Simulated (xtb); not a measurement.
C₄H₆N₂, SMILES C/N=C(\C)C#N. All values are semi-empirical tight-binding results from xtb (GFN2-xTB unless named), good for trends rather than for accurate numbers. Geometry optimised at GFN2-xTB. The structure was generated by enumeration; whether it is a known compound was not checked.

The point group as xtb finds it is Cs and the orbital gap comes out as 2.61 eV. The dipole moment is 4.83 D. The zero-point energy comes out as 58.1 kcal/mol. The G − E(el) at 298.15 K (modified RRHO) is 38.5 kcal/mol and the static polarisability (D4 model) comes out as 59.3 bohr³. The solvation energy, GFN2-xTB/ALPB(water) is -6.9 kcal/mol and the solvation energy, GFN2-xTB/ALPB(acetone) comes out as -7.7 kcal/mol.

Q: Give the IR lines (harmonic; lines under 4 % of the strongest left out, lines within 3 cm⁻¹ merged). (The exact figures need the calculation; the answer reports its results.)

A: ν (cm⁻¹): 402 (m), 484 (w), 568 (w), 979 (w), 988 (w), 1106 (m), 1116 (w), 1223 (m), 1375 (w), 1384 (w), 1457 (w), 1463 (w), 1476 (w), 1687 (s), 2378 (vs), 2931 (m), 2945 (m), 2995 (w), 3008 (w), 3025 (w), 3054 (w) (against the strongest line: vs over 80 %, s over 45 %, m over 15 %, w over 4 %, vw less)
